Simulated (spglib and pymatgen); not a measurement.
```cif
data_Ni32Si16V48
_chemical_formula_sum 'V48 Si16 Ni32'
_space_group_name_H-M_alt 'Fd-3m :1'
_space_group_IT_number 227
_space_group_name_Hall 'F 4d 2 3 -1d'
_cell_length_a 10.61399
_cell_length_b 10.61399
_cell_length_c 10.61399
_cell_angle_alpha 90.000
_cell_angle_beta 90.000
_cell_angle_gamma 90.000
loop_
_atom_site_label
_atom_site_type_symbol
_atom_site_symmetry_multiplicity
_atom_site_Wyckoff_symbol
_atom_site_fract_x
_atom_site_fract_y
_atom_site_fract_z
_atom_site_occupancy
V1 V 48 f 0.00000 0.00000 0.30247 1
Si1 Si 16 c 0.12500 0.12500 0.12500 1
Ni1 Ni 32 e 0.33653 0.33653 0.33653 1
```

**Question.** Compute the powder pattern for Cu Kα radiation (λ = 1.54184 Å).

**Answer.** Simulated powder pattern, Cu Kα, λ = 1.54184 Å (kinematic, ideal powder, no thermal factors, no anomalous dispersion; the 30 strongest lines at most, above 1 %, up to 2θ = 90°):

| 2θ (°) | d (Å) | I/Imax (%) | hkl |
|---|---|---|---|
| 14.45 | 6.128 | 12 | (111) |
| 27.88 | 3.200 | 2.0 | (311) |
| 29.15 | 3.064 | 14 | (222) |
| 36.91 | 2.435 | 1.2 | (331) |
| 41.69 | 2.167 | 27 | (422) |
| 44.35 | 2.043 | 100 | (511)+(333) |
| 48.52 | 1.876 | 27 | (440) |
| 50.90 | 1.794 | 2.0 | (531) |
| 51.67 | 1.769 | 13 | (442) |
| 54.69 | 1.678 | 1.6 | (620) |
| 56.89 | 1.619 | 1.3 | (533) |
| 62.49 | 1.486 | 2.9 | (711)+(551) |
| 65.85 | 1.418 | 1.4 | (642) |
| 67.82 | 1.382 | 8.1 | (731)+(553) |
| 72.96 | 1.297 | 1.1 | (733) |
| 76.09 | 1.251 | 24 | (660)+(822) |
| 77.96 | 1.226 | 7.0 | (555)+(751) |
| 82.86 | 1.165 | 3.0 | (753)+(911) |
| 83.47 | 1.158 | 7.2 | (842) |
| 87.72 | 1.113 | 2.2 | (931) |

The structure is the DFT-relaxed one (GGA, GGA+U or r2SCAN) of Materials Project entry mp-504625. Analysis: spglib and pymatgen, 0.01 Å.
